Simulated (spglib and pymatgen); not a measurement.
```cif
data_Dy10Mg48
_chemical_formula_sum 'Dy10 Mg48'
_space_group_name_H-M_alt 'I-43m'
_space_group_IT_number 217
_space_group_name_Hall 'I -4 2 3'
_cell_length_a 11.21214
_cell_length_b 11.21214
_cell_length_c 11.21214
_cell_angle_alpha 90.000
_cell_angle_beta 90.000
_cell_angle_gamma 90.000
loop_
_atom_site_label
_atom_site_type_symbol
_atom_site_symmetry_multiplicity
_atom_site_Wyckoff_symbol
_atom_site_fract_x
_atom_site_fract_y
_atom_site_fract_z
_atom_site_occupancy
Dy1 Dy 8 c 0.18585 0.18585 0.18585 1
Dy2 Dy 2 a 0.00000 0.00000 0.00000 1
Mg1 Mg 24 g 0.14305 0.14305 0.46511 1
Mg2 Mg 24 g 0.09060 0.09060 0.71795 1
```

Task: Compute the powder pattern for Cu Kα radiation (λ = 1.54184 Å).

Result: Simulated powder pattern, Cu Kα, λ = 1.54184 Å (kinematic, ideal powder, no thermal factors, no anomalous dispersion; the 30 strongest lines at most, above 1 %, up to 2θ = 90°):

```csv
2θ (°),d (Å),I/Imax (%),hkl
11.16,7.928,26,(110)
15.81,5.606,8.5,(200)
19.39,4.577,36,(211)
22.43,3.964,17,(220)
27.56,3.237,2.9,(222)
29.82,2.997,27,(321)
33.92,2.643,100,(411)+(330)
35.82,2.507,2.2,(420)
37.63,2.390,8.6,(332)
39.37,2.289,13,(422)
41.05,2.199,4.0,(510)+(431)
44.25,2.047,2.2,(521)
47.27,1.923,4.5,(530)+(433)
48.73,1.869,10,(442)+(600)
50.16,1.819,21,(532)+(611)
52.92,1.730,3.8,(541)
54.27,1.690,6.2,(622)
56.90,1.618,5.8,(444)
58.18,1.586,11,(550)+(543)
60.70,1.526,25,(721)+(633)
65.56,1.424,5.7,(651)+(732)
67.92,1.380,7.7,(741)+(554)
69.08,1.360,7.7,(820)+(644)
71.38,1.321,4.0,(660)+(822)
72.52,1.303,5.5,(831)+(743)
79.23,1.209,3.9,(921)+(655)
81.43,1.182,4.8,(754)+(930)
85.79,1.133,12,(853)+(941)
87.96,1.110,2.7,(10 1 1)+(772)
89.05,1.099,3.6,(862)+(10 2 0)
```

The structure is the DFT-relaxed one (GGA, GGA+U or r2SCAN) of Materials Project entry mp-672670. Worked out with spglib and pymatgen to 0.01 Å.
